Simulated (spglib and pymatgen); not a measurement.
Pr(GeIr)$_{2}$ in P4/nmm

Space group P4/nmm, origin choice 1 (No. 129); a = 4.2821 Å, b = 4.2821 Å, c = 10.0674 Å, α = 90.00°, β = 90.00°, γ = 90.00°

```csv
atom,site,symmetry,x,y,z
Pr,2c,4mm,0.0000,0.5000,0.2558
Ge,2c,4mm,0.5000,0.0000,0.1306
Ge,2b,-4m2,0.5000,0.5000,0.5000
Ir,2c,4mm,0.5000,0.0000,0.3737
Ir,2a,-4m2,0.0000,0.0000,0.0000
```

In the conventional cell, repeated periodically, the Ir atom at (0.5000, 0.0000, 0.3737) of the first cell is removed; no atom relaxes.

Task: Which space group has the crystal after this change?

Result: Tetragonal, point group 4mm (order 8, from 16), Pearson symbol tP9. Sites in one of the equivalent settings:

Space group P4mm (No. 99); a = 4.282 Å, b = 4.282 Å, c = 10.067 Å, α = 90.00°, β = 90.00°, γ = 90.00°

| atom | site | symmetry | x | y | z |
|---|---|---|---|---|---|
| Pr | 1a | 4mm | 0.0000 | 0.0000 | 0.2558 |
| Pr | 1b | 4mm | 0.5000 | 0.5000 | 0.7442 |
| Ge | 1a | 4mm | 0.0000 | 0.0000 | 0.8694 |
| Ge | 1b | 4mm | 0.5000 | 0.5000 | 0.1306 |
| Ge | 2c | 2mm. | 0.0000 | 0.5000 | 0.5000 |
| Ir | 1a | 4mm | 0.0000 | 0.0000 | 0.6263 |
| Ir | 2c | 2mm. | 0.0000 | 0.5000 | 0.0000 |

The structure is the DFT-relaxed one (GGA, GGA+U or r2SCAN) of Materials Project entry mp-1079141. Analysis: spglib and pymatgen, 0.01 Å.
